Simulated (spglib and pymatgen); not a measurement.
NdGaNi in Pnma

Space group Pnma (No. 62); a = 7.132 Å, b = 4.456 Å, c = 7.162 Å, α = 90.00°, β = 90.00°, γ = 90.00°

```tsv
atom	site	symmetry	x	y	z
Nd	4c	.m.	0.0315	0.2500	0.1897
Ga	4c	.m.	0.1712	0.2500	0.5862
Ni	4c	.m.	0.1928	0.7500	0.4094
```

**Question.** List all atoms of the conventional cell.

**Answer.** 12 atoms, in fractional coordinates:

```tsv
atom	x	y	z
Nd	0.0315	0.2500	0.1897
Nd	0.4685	0.7500	0.6897
Nd	0.5315	0.2500	0.3103
Nd	0.9685	0.7500	0.8103
Ga	0.1712	0.2500	0.5862
Ga	0.3288	0.7500	0.0862
Ga	0.6712	0.2500	0.9138
Ga	0.8288	0.7500	0.4138
Ni	0.1928	0.7500	0.4094
Ni	0.3072	0.2500	0.9094
Ni	0.6928	0.7500	0.0906
Ni	0.8072	0.2500	0.5906
```

Coordinates from mp-1103550 of the Materials Project (computed, not measured). Analysis: spglib and pymatgen, 0.01 Å.
